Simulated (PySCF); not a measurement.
CH2ClFOSi, SMILES O=C[Si@H](F)Cl. Atoms are numbered in the order given.

```xyz
7

O      2.4636    -0.6886    -0.0531
C      1.5545    -0.0555    -0.5372
Si    -0.2635    -0.4758    -0.0838
F     -1.1444    -0.5258    -1.4449
Cl    -0.9664     1.0703     1.0843
H      1.7568     0.8070    -1.2326
H     -0.3743    -1.7665     0.6243
```

Geometry: B3LYP-D3(BJ)/def2-SVP. The structure was generated by enumeration; whether it is a known compound was not checked. Other conformers were not sampled.

All values below come from B3LYP-D3(BJ)/def2-SVP in PySCF.

Frequencies are harmonic and unscaled.

| mode | ν (cm⁻¹) | IR (km/mol) | Raman (Å⁴/amu) | depolarisation | moving atoms (share of kinetic energy) |
|---|---|---|---|---|---|
| 1 | 31 | 9.2 | 3.0 | 0.75 | O 50 %, Cl 14 %, H 13 %, C 10 % |
| 2 | 155 | 0.6 | 5.1 | 0.75 | C 31 %, H 27 %, Cl 22 %, Si 9 %, F 9 % |
| 3 | 185 | 32.0 | 0.4 | 0.57 | Si 33 %, F 23 %, O 17 %, H 13 %, C 11 % |
| 4 | 231 | 7.2 | 2.1 | 0.71 | F 53 %, Cl 21 %, O 13 % |
| 5 | 349 | 2.6 | 6.8 | 0.27 | O 37 %, F 18 %, Si 15 %, C 15 %, Cl 12 % |
| 6 | 558 | 85.7 | 9.3 | 0.24 | Si 50 %, Cl 40 % |
| 7 | 724 | 14.5 | 9.2 | 0.30 | C 49 %, Si 34 %, H 13 % |
| 8 | 775 | 125.9 | 7.7 | 0.74 | H 85 % |
| 9 | 810 | 30.1 | 7.2 | 0.74 | H 86 %, F 9 % |
| 10 | 873 | 58.9 | 6.4 | 0.72 | H 43 %, C 25 %, F 19 %, Si 11 % |
| 11 | 927 | 190.9 | 4.3 | 0.51 | Si 38 %, F 31 %, H 22 %, C 8 % |
| 12 | 1381 | 15.0 | 7.4 | 0.49 | H 82 %, C 11 % |
| 13 | 1790 | 91.6 | 17.9 | 0.74 | C 57 %, O 42 % |
| 14 | 2303 | 89.9 | 139.4 | 0.17 | H 96 % |
| 15 | 2832 | 109.1 | 212.8 | 0.34 | H 92 % |
